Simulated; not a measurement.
Unnamed-code run on BaC2 (C2/c, 6 atoms in the cell): self-consistent single point.

Method: HSE06, default PAW files made with PBE (plane waves; the unnamed code).

```yaml
crystal:
  lattice:
    - [3.83047, -2.38863, 0.00000]
    - [3.83047, 2.38863, 0.00000]
    - [-2.88093, 0.00000, 7.82739]
  atoms:
    - { symbol: Ba, position: [0.81021, 0.18979, 0.25000] }
    - { symbol: Ba, position: [0.18979, 0.81021, 0.75000] }
    - { symbol: C, position: [0.58597, 0.89327, 0.44553] }
    - { symbol: C, position: [0.41403, 0.10673, 0.55447] }
    - { symbol: C, position: [0.10673, 0.41403, 0.05447] }
    - { symbol: C, position: [0.89327, 0.58597, 0.94553] }
```

Reference input (self-consistent single point, DFT, HSE06, plane waves, default PAW files made with PBE): basis.ecutwfc = 420 eV; kpoints.mp_grid.grid = 5 5 2; hamiltonian.xc = hse06; hamiltonian.pseudopotentials = {kind: paw} (the program's default PAW files); scf.occupations.method = gaussian; scf.occupations.width = 0.02 eV. This run's input differs from it in these lines:

```diff
@@ -21,2 +21,3 @@
   occupations: { method: gaussian, width: 0.02 }
+  exx: { singularity: gygi_baldereschi }
 output:
```

The program printed (abridged):

```
   [... inner SCF lines left out ...]
SCF 1 stopped early in 3 iterations: F = -12902.516177 eV  dr2 = 1.19e-4
Functional: x = pbe(κ = 0.804, μ = 0.2195149727645171) + 0.25 (exact − pbe) at short range (hse, ω = 0.20786987370883472 Å⁻¹), c = pbe(β = 0.06672455060314922); HSE06 as pw.x's `hse` composes it (authors' and Libxc's form: `xc: wpbeh`)
Exchange kernel: α = 0.2500, screened, ω = 0.2079 Å⁻¹, Gygi–Baldereschi correction, v(0) = 1046.9181 eV·Å³, q-mesh 5×5×2, nearest image of the exchange supercell L = 16.68 Å, pair-density grid 20×20×36, without the augmentation charges, whose [...]
SCF 2 stopped early in 6 iterations: F = -12912.299422 eV  dr2 = 3.86e-7
hybrid outer 1: dexx = +1.026e-2 eV, tail = 1.82e-5 eV
Exchange kernel: α = 0.2500, screened, ω = 0.2079 Å⁻¹, Gygi–Baldereschi correction, v(0) = 1046.9181 eV·Å³, q-mesh 5×5×2, nearest image of the exchange supercell L = 16.68 Å, pair-density grid 20×20×36, without the augmentation charges, whose [...]
SCF 3 converged in 4 iterations: F = -12912.299543 eV  dr2 = 1.04e-9
hybrid outer 2: dexx = +3.632e-7 eV, tail = 7.94e-9 eV, Δε = 5.55e-4 eV (about 1.24e-5 eV left of the loop's levels), ΔF = 9.77e-4 eV/Å (tail 2.54e-4)
hybrid SCF converged: 2 outer / 10 inner (+3 warm-up), last move |dexx| = 3.63e-7 eV, tail = 7.94e-9 eV
Stability not checked (fock_operator)
Free energy (F): -12912.299544 eV
Frozen-core exchange: fock
Internal energy: -12912.299544 eV  (E = F + TS)
E sigma→0 (E₀):  -12912.299544 eV
Fermi energy:    5.147837 eV
--- Forces (eV/Å), atoms counted from 1 ---
  atom   1  Ba    -0.00000000     0.00031670    -0.00000000
  atom   2  Ba     0.00000000    -0.00031670     0.00000000
  atom   3  C     -0.12827905     0.69943983     0.64824631
  atom   4  C      0.12827905    -0.69943983    -0.64824631
  atom   5  C      0.12827905     0.69943983    -0.64824631
  atom   6  C     -0.12827905    -0.69943983     0.64824631
--- Stress (GPa, compression-positive) ---
       -0.810273       0.000000       0.268597
        0.000000      -2.315460       0.000000
        0.268597       0.000000      -2.071377
  P = ⅓ Tr σ = -1.7324 GPa (-17.324 kbar)
  The stress holds the Pulay correction. Without it, at fixed plane waves, as pw.x and ABINIT print it: P = -1.8506 GPa
```

The run converged, with 13 iterations in all over 3 SCF loops. Against the reference run the pressure stays at -1.73 GPa, the largest force stays at 0.962 eV/Å and the gap on the mesh stays at 3.622 eV.

The starting cell comes from a database of computed structures (which also holds hypothetical and non-ambient phases and stackings), without a prior relaxation at this level. The unnamed code's pressure includes its estimate of the finite-basis (Pulay) stress.

Cost on one core of a shared machine: roughly 70 s.

Keys are those of the unnamed code.
